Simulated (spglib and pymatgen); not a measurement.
# Ag5TePO4 structure problem

This cell was written in a non-standard basis with a shifted origin.

```yaml
crystal:
  lattice:
    - [-2.34495, -5.60931, 3.75318]
    - [4.33112, -4.29790, -3.71737]
    - [5.36067, 1.09270, 4.98239]
  atoms:
    - { symbol: Ag, position: [0.16969, 0.58072, 0.20911] }
    - { symbol: Ag, position: [0.39728, 0.80831, 0.94767] }
    - { symbol: Ag, position: [0.12487, 0.08072, 0.60975] }
    - { symbol: Ag, position: [0.66969, 0.53590, 0.60975] }
    - { symbol: Ag, position: [0.62487, 0.03590, 0.20911] }
    - { symbol: Ag, position: [0.89728, 0.30831, 0.87119] }
    - { symbol: Ag, position: [0.66969, 0.08072, 0.60975] }
    - { symbol: Ag, position: [0.12487, 0.53590, 0.60975] }
    - { symbol: Ag, position: [0.16969, 0.03590, 0.20911] }
    - { symbol: Ag, position: [0.62487, 0.58072, 0.20911] }
    - { symbol: O, position: [0.39728, 0.12790, 0.78997] }
    - { symbol: O, position: [0.21687, 0.30831, 0.02889] }
    - { symbol: O, position: [0.89728, 0.62790, 0.02889] }
    - { symbol: O, position: [0.39728, 0.48872, 0.78997] }
    - { symbol: O, position: [0.57769, 0.30831, 0.02889] }
    - { symbol: O, position: [0.07769, 0.80831, 0.78997] }
    - { symbol: O, position: [0.89728, 0.98872, 0.02889] }
    - { symbol: O, position: [0.71687, 0.80831, 0.78997] }
    - { symbol: P, position: [0.89728, 0.80831, 0.90943] }
    - { symbol: P, position: [0.39728, 0.30831, 0.90943] }
    - { symbol: Te, position: [0.89728, 0.30831, 0.41488] }
    - { symbol: Te, position: [0.39728, 0.80831, 0.40398] }
```

**Question.** Find the space group, the conventional cell and the occupied Wyckoff positions.

**Answer.** Tetragonal, point group 4/mmm, Pearson symbol tP22; the primitive cell holds 22 atoms. Sites, in one of the equivalent choices of origin:

Space group P4/nmm, origin choice 1 (No. 129); a = 7.145 Å, b = 7.145 Å, c = 7.400 Å, α = 90.00°, β = 90.00°, γ = 90.00°

| atom | site | symmetry | x | y | z |
|---|---|---|---|---|---|
| Ag | 8j | ..m | 0.2276 | 0.2724 | 0.2003 |
| Ag | 2c | 4mm | 0.0000 | 0.5000 | 0.4618 |
| Te | 2c | 4mm | 0.0000 | 0.5000 | 0.0054 |
| P | 2b | -4m2 | 0.5000 | 0.5000 | 0.5000 |
| O | 8i | .m. | 0.1804 | 0.0000 | 0.3805 |

Structure: Materials Project mp-1191803, relaxed with DFT. Analysis: spglib and pymatgen, 0.01 Å.
